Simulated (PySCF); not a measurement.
H₅NbO₅, SMILES [OH][Nb]([OH])([OH])([OH])[OH], multiplicity 1. Atoms are numbered in the order given.

```xyz
11

Nb     0.0463    -0.0279     0.0000
O     -0.3700     1.8570     0.0000
H     -1.2539     2.2450     0.0000
O      0.1086    -1.9182     0.0000
H     -0.1591    -2.8407     0.0000
O      1.0489     0.1523     1.6172
H      1.1554     1.0198     2.0306
O     -1.9011    -0.1510     0.0000
H     -2.2782    -1.0401     0.0000
O      1.0489     0.1523    -1.6172
H      1.1554     1.0198    -2.0306
```
Charge 0, spin multiplicity 1.

Geometry: B3LYP-D3(BJ)/def2-SVP. The spin state was assumed, not searched. The def2 effective core potentials stand for the cores of Nb; spin–orbit coupling is left out. One conformer was computed; it need not be the lowest.

Method: PBE/def2-TZVP (PySCF).

Gas-phase values at a fixed geometry.

| Property | Result |
|---|---|
| total energy | -436.16791 hartree |
| point group | Cs |
| highest occupied level | -6.91 eV |
| lowest empty level | -2.41 eV |
| orbital gap | 4.49 eV |
| dipole moment | 1.32 D |
| quadrupole, principal values (traceless, Buckingham form, about the centre of nuclear charge) | -8.93, -4.71, 13.64 D·Å |
| mean static polarisability | 65.1 bohr³ (9.65 Å³) |
| polarisability, principal values | 58.7, 61.3, 75.3 bohr³ |
